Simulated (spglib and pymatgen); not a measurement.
An unreduced description of a crystal follows.

```
CELL_PARAMETERS angstrom
      6.71947     6.58025     0.00000
     -9.97883     6.58025    14.53734
      0.00000    -6.58025     0.00000
ATOMIC_POSITIONS crystal
  Br 0.41289 0.04443 0.00241
  Br 0.27859 0.55143 0.14821
  Br 0.00599 0.68863 0.01481
  Br 0.13139 0.18293 0.89071
  Br 0.91289 0.54443 0.30501
  Br 0.70459 0.81603 0.89981
  Br 0.60039 0.42353 0.36881
  Br 0.38009 0.81823 0.00681
  Br 0.10039 0.92353 0.07181
  Br 0.88009 0.31823 0.78261
  Br 0.63139 0.68293 0.13071
  Br 0.77859 0.05143 0.90461
  Br 0.20459 0.31603 0.53421
  Br 0.50599 0.18863 0.76721
  Ga 0.94839 0.55143 0.70041
  Ga 0.44839 0.05143 0.69201
  Se 0.90109 0.21323 0.89831
  Se 0.40109 0.71323 0.72311
```

### Question
Determine the space group and list the independent atoms.

### Answer
Monoclinic, point group m, Pearson symbol mP18; the primitive cell holds 18 atoms. Sites, in one of the equivalent choices of origin:

Space group Pc (No. 7); a = 6.719 Å, b = 6.580 Å, c = 14.898 Å, α = γ = 90.00°, β = 102.64°

```
atom  site  symmetry       x       y       z
----  ----  --------  ------  ------  ------
Ga      2a         1  0.6607  0.0042  0.5011
Se      2a         1  0.9516  0.5876  0.1629
Br      2a         1  0.8256  0.3879  0.2679
Br      2a         1  0.9909  0.1218  0.5011
Br      2a         1  0.5811  0.1238  0.6383
Br      2a         1  0.4406  0.1485  0.3732
Br      2a         1  0.6322  0.6513  0.4941
Br      2a         1  0.2122  0.3800  0.1326
Br      2a         1  0.1523  0.1828  0.7657
```

Structure: Materials Project mp-23376, relaxed with DFT. Analysis: spglib and pymatgen, 0.01 Å.
